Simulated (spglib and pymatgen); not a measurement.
YCu: one structure

This cell was written in a non-standard basis with a shifted origin.

```
CELL_PARAMETERS angstrom
      0.61172    -5.82975    -1.23111
      4.39853    -2.29801     3.35378
     -0.97714     3.25802     3.51393
ATOMIC_POSITIONS crystal
  Cu 0.93422 0.15662 0.21438
  Cu 0.43422 0.65662 0.21438
  Y  0.93422 0.65662 0.21438
  Y  0.43422 0.15662 0.21438
```

Task: Determine the space group and list the independent atoms.

Result: Cubic, point group m-3m, Pearson symbol cP2, CsCl type structure; the primitive cell holds 2 atoms. Sites, in one of the equivalent choices of origin:

Space group Pm-3m (No. 221); a = 3.4581 Å, b = 3.4581 Å, c = 3.4581 Å, α = 90.00°, β = 90.00°, γ = 90.00°

```tsv
atom	site	symmetry	x	y	z
Y	1a	m-3m	0.0000	0.0000	0.0000
Cu	1b	m-3m	0.5000	0.5000	0.5000
```

Structure: Materials Project mp-712, relaxed with DFT. (spglib and pymatgen; tolerance 0.01 Å.)
